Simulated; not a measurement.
A set of related cells and their volume per atom.

Cell A: Ta (bcc, Im-3m), 1 atom in the cell, k-point mesh 26×26×26 on the run's own vectors.
```
CELL_PARAMETERS angstrom
     -1.66022     1.66022     1.66022
      1.66022    -1.66022     1.66022
      1.66022     1.66022    -1.66022
ATOMIC_POSITIONS crystal
  Ta 0.00000 0.00000 0.00000
```

Cell B: Ta (P-42₁m), 30 atoms in the cell; this is a cell whose start was taken from, or built on, an entry of a structure database, and that this text hasn't matched to a measured one, k-point mesh 9×5×5 on the run's own vectors.
```
Ta
1.0
    0.00000     0.00000     5.34200
   10.23943     0.00000     0.00000
    0.00000    10.23943     0.00000
Ta
30
Direct
  0.24917   0.00000   0.50000
  0.75083   0.50000   0.00000
  0.24924   0.93305   0.76111
  0.75076   0.76111   0.06695
  0.24924   0.06695   0.23889
  0.75076   0.23889   0.93305
  0.75076   0.43305   0.73889
  0.24924   0.26111   0.43305
  0.75076   0.56695   0.26111
  0.24924   0.73889   0.56695
  0.25070   0.87114   0.03483
  0.74930   0.03483   0.12886
  0.25070   0.12886   0.96517
  0.74930   0.96517   0.87114
  0.74930   0.37114   0.46517
  0.25070   0.53483   0.37114
  0.74930   0.62886   0.53483
  0.25070   0.46517   0.62886
  0.74888   0.89533   0.60467
  0.25112   0.60467   0.10467
  0.74888   0.10467   0.39533
  0.25112   0.39533   0.89533
  0.00089   0.68142   0.81858
  0.99911   0.81858   0.31858
  0.00089   0.31858   0.18142
  0.99911   0.18142   0.68142
  0.50056   0.81857   0.31857
  0.49944   0.31857   0.18143
  0.50056   0.18143   0.68143
  0.49944   0.68143   0.81857
```

Computed with an electronic-structure code (plane waves, PAW), the program's default PAW set. Each column's cells are at rest at that level. Cells are local rest points, mostly with their start's symmetry. Larger cells are relaxed from a start prepared with the learned potential CHGNet, on a coarser mesh till forces fall under 0.03 eV/Å, which some starts already meet. The meshes named are those of the closing points.

Values (Å³):

| cell | PBE |
|---|---|
| A | 18.30 |
| B | 18.67 |

With PBE the value of B exceeds that of A by 0.37 Å³.

The program is a quantum-chemistry and plane-wave code.
